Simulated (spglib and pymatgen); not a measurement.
# Gd2InSbO7 structure problem

```cif
data_Gd8In4O28Sb4
_chemical_formula_sum 'Gd8 In4 Sb4 O28'
_space_group_name_H-M_alt 'Imma'
_space_group_IT_number 74
_space_group_name_Hall '-I 2b 2'
_cell_length_a 7.34918
_cell_length_b 7.52012
_cell_length_c 10.49987
_cell_angle_alpha 90.000
_cell_angle_beta 90.000
_cell_angle_gamma 90.000
loop_
_atom_site_label
_atom_site_type_symbol
_atom_site_symmetry_multiplicity
_atom_site_Wyckoff_symbol
_atom_site_fract_x
_atom_site_fract_y
_atom_site_fract_z
_atom_site_occupancy
Gd1 Gd 4 c 0.25000 0.25000 0.25000 1
Gd2 Gd 4 a 0.00000 0.00000 0.00000 1
In1 In 4 d 0.25000 0.25000 0.75000 1
Sb1 Sb 4 b 0.00000 0.00000 0.50000 1
O1 O 4 e 0.00000 0.75000 0.14630 1
O2 O 4 e 0.00000 0.25000 0.43460 1
O3 O 16 j 0.19920 0.02490 0.62470 1
O4 O 4 e 0.00000 0.25000 0.12870 1
```

With the formal charges Gd +3, In +3, Sb +5, O -2, give the electrostatic site potentials and the Ewald energy per formula unit.

Ewald energy -433.77 eV per Gd2InSbO7 (-41852 kJ/mol). Potentials: Gd (4c) -30.70 V, Gd (4a) -31.18 V, In (4d) -33.98 V, Sb (4b) -50.99 V, O (4e at 0.000, 0.750, 0.146) 20.03 V, O (4e at 0.000, 0.250, 0.435) 26.77 V, O (16j) 23.58 V, O (4e at 0.000, 0.250, 0.129) 21.39 V (zero of potential: the cell average). This is the point-charge term alone, without repulsion, polarisation or covalency.

The structure is the DFT-relaxed one (GGA, GGA+U or r2SCAN) of Materials Project entry mp-1225008. Analysis: spglib and pymatgen, 0.01 Å.
